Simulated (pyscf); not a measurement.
Thermochemistry of product channels of GeH₃• + acetylene (HC≡CH) on the doublet surface, in eV, from ωB97M-D3(BJ)/def2-TZVP energies (ideal gas, 1 atm, RRHO with modes under 100 cm⁻¹ raised to 100, one conformer, R ln 2 for rigid chiral ones). Single points on ωB97X-D3(BJ)/def2-SVP structures (PySCF, gas phase).

```tsv
products	ΔE	ΔH(298 K)	ΔG(298 K)	ΔG(900 K)
cyclic C₂H₄Ge (SMILES [CH]1=[CH][GeH2]1) + H atom (H•)	(withheld)	+1.42	+1.55	(withheld)
germylene (GeH₂) [singlet] + hydrogen (H₂) + •C≡CH	(withheld)	+3.94	+3.54	+2.68
HC≡C–GeH₃ + H atom (H•)	+0.92	+0.79	+0.89	+1.05
H₂C=C•–GeH₃	-0.86	-0.78	-0.42	+0.32
HC≡C–GeH₂• + hydrogen (H₂)	+0.04	-0.06	-0.04	-0.05
•HC=CH–GeH₃	-0.71	-0.64	-0.26	+0.50
H₂C=C=GeH₂ + H atom (H•)	+1.83	+1.75	+1.83	+1.93
H₂C=CH–GeH: [singlet] + H atom (H•)	+0.68	+0.69	+0.76	+0.88
germylene (GeH₂) [singlet] + vinyl (•HC=CH₂)	+0.91	+0.91	+0.84	+0.70
```

Question: Complete the blanks.

Answer: 
- cyclic C₂H₄Ge (SMILES [CH]1=[CH][GeH2]1) + H atom (H•), ΔE: +1.49
- cyclic C₂H₄Ge (SMILES [CH]1=[CH][GeH2]1) + H atom (H•), ΔG(900 K): +1.78
- germylene (GeH₂) [singlet] + hydrogen (H₂) + •C≡CH, ΔE: +4.17

The channel to H₂C=C•–GeH₃ turns unfavourable between 298 and 1200 K (ΔG from -0.42 eV to +0.67 eV). The channel to •HC=CH–GeH₃ turns unfavourable between 298 and 1200 K (ΔG from -0.26 eV to +0.87 eV).

These are energies of the channels, which say nothing of barriers. C₂H has a Π state close over its Σ ground state, and the state reached was not checked. Elements up to Kr have no core potential and no relativistic terms here.
